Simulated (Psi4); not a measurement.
tellurophene (C4H4Te), singlet, geometry from GFN2-xTB (all electrons, no relativity); WB97X-V/STO-3G (Psi4).

Psi4 was given this input:
```
memory 2 GB

molecule {
0 1
C     0.51514840   -1.96389458   -0.63114858
C    -0.89984360   -1.82959129   -0.60289761
C    -1.40051607   -0.63668794   -0.22155622
Te    0.07551653    0.74466981    0.24224604
C     1.24591129   -0.88787232   -0.27439338
H     0.97480673   -2.89421104   -0.92779972
H    -1.53762454   -2.65574482   -0.87763785
H    -2.44786994   -0.40604627   -0.15809830
H     2.31962786   -0.85855104   -0.25328362
}

set {
  basis sto-3g
  scf_type pk
  puream true
  d_convergence 1e-8
  dft_radial_points 99
  dft_spherical_points 590
}

energy('wb97x-v')
print_variables()
```

It wrote (shortened):

```
   => Loading Basis Set <=

    Name: STO-3G
    Role: ORBITAL
    Keyword: BASIS

         ---------------------------------------------------------
                                   SCF
               by Justin Turney, Rob Parrish, Andy Simmonett
                          and Daniel G. A. Smith
                              RKS Reference
         ---------------------------------------------------------

  ==> Geometry <==

    Molecular point group: c1
    Full point group: C1

    Geometry (in Angstrom), charge = 0, multiplicity = 1:

       Center              X                  Y                   Z               Mass
    ------------   -----------------  -----------------  -----------------  -----------------
         C            0.500626931808    -2.107091051906    -0.677731342281    12.000000000000
         C           -0.914365068192    -1.972787761906    -0.649480372281    12.000000000000
         C           -1.415037538192    -0.779884411906    -0.268138982281    12.000000000000
         TE           0.060995061808     0.601473338094     0.195663277719   129.906222748000
         C            1.231389821808    -1.031068791906    -0.320976142281    12.000000000000
         H            0.960285261808    -3.037407511906    -0.974382482281     1.007825032230
         H           -1.552146008192    -2.798941291906    -0.924220612281     1.007825032230
         H           -2.462391408192    -0.549242741906    -0.204681062281     1.007825032230
         H            2.305106391808    -1.001747511906    -0.299866382281     1.007825032230

  Running in c1 symmetry.

  Rotational constants: A =      0.24320  B =      0.08168  C =      0.06114 [cm^-1]
  Rotational constants: A =   7291.05096  B =   2448.61277  C =   1833.01611 [MHz]
  Nuclear repulsion =  399.551635789665625

  Charge       = 0
  Multiplicity = 1
  Electrons    = 80
  Nalpha       = 40
  Nbeta        = 40

  ==> Algorithm <==

  SCF Algorithm Type is PK.
  DIIS enabled.
  MOM disabled.
  Fractional occupation disabled.
  Guess Type is SAD.
  Energy threshold   = 1.00e-06
  Density threshold  = 1.00e-08
  Integral threshold = 1.00e-12

  ==> Primary Basis <==

  Basis Set: STO-3G
    Blend: STO-3G
    Number of shells: 27
    Number of basis functions: 51
    Number of Cartesian functions: 53
    Spherical Harmonics?: true
    Max angular momentum: 2

  ==> DFT Potential <==

   => LibXC <=

    Version 7.1.2
[...]
   @RKS iter   5: -6701.83920870719430   -2.23130e-04   5.86961e-05 DIIS
   @RKS iter   6: -6701.83924164361088   -3.29364e-05   1.29039e-05 DIIS
   @RKS iter   7: -6701.83924327293971   -1.62933e-06   1.50694e-06 DIIS
   @RKS iter   8: -6701.83924328617559   -1.32359e-08   2.94474e-07 DIIS
   @RKS iter   9: -6701.83924328676312   -5.87534e-10   3.27430e-08 DIIS
   @RKS iter  10: -6701.83924328677767   -1.45519e-11   3.47888e-09 DIIS
  Energy and wave function converged.

  ==> Post-Iterations <==

   Electrons on quadrature grid:
      Ntotal   =   79.9999993292 ; deviation = -6.708e-07

    Orbital Energies [Eh]
    ---------------------

    Doubly Occupied:

[...]
      40A     -0.248217

    Virtual:

[...]
    Final Occupation by Irrep:
              A
    DOCC [    40 ]
    NA   [    40 ]
    NB   [    40 ]

  @RKS Final Energy: -6701.83924328677767

   => Energetics <=

    Nuclear Repulsion Energy =            399.5516357896656245
    One-Electron Energy =              -10032.6951844005234307
    Two-Electron Energy =                3082.8935279739980615
    DFT Exchange-Correlation Energy =    -151.9128956014139078
    Empirical Dispersion Energy =           0.0000000000000000
    VV10 Nonlocal Energy =                  0.3236729514967181
    Total Energy =                      -6701.8392432867776733

Computation Completed

Properties will be evaluated at   0.000000,   0.000000,   0.000000 [a0]

Properties computed using the SCF density matrix

 Multipole Moments:

 ------------------------------------------------------------------------------------
     Multipole            Electronic (a.u.)      Nuclear  (a.u.)        Total (a.u.)
 ------------------------------------------------------------------------------------

 L = 1.  Multiply by 2.5417464519 to convert [e a0] to [Debye]
 Dipole X            :          2.1810655           -2.1953282           -0.0142627
 Dipole Y            :         21.5075239          -21.6481688           -0.1406449
 Dipole Z            :          6.9965406           -7.0422933           -0.0457527
 Magnitude           :                                                    0.1485857

 ------------------------------------------------------------------------------------

  Variable Map:
  ----------------------------------------------------------------------------
[...]
  Array Variable Map:
  ----------------------------------------------------------------------------
[...]
[...]
```
